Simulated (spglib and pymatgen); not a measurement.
# Mg in I4/mmm

Space group I4/mmm (No. 139); a = 3.672 Å, b = 3.672 Å, c = 3.359 Å, α = 90.00°, β = 90.00°, γ = 90.00°

```tsv
atom	site	symmetry	x	y	z
Mg	2a	4/mmm	0.0000	0.0000	0.0000
```

### Question
List all atoms of the conventional cell.

### Answer
2 atoms, in fractional coordinates:

| atom | x | y | z |
|---|---|---|---|
| Mg | 0.0000 | 0.0000 | 0.0000 |
| Mg | 0.5000 | 0.5000 | 0.5000 |

The structure is the DFT-relaxed one (GGA, GGA+U or r2SCAN) of Materials Project entry mp-1056351. Worked out with spglib and pymatgen to 0.01 Å.
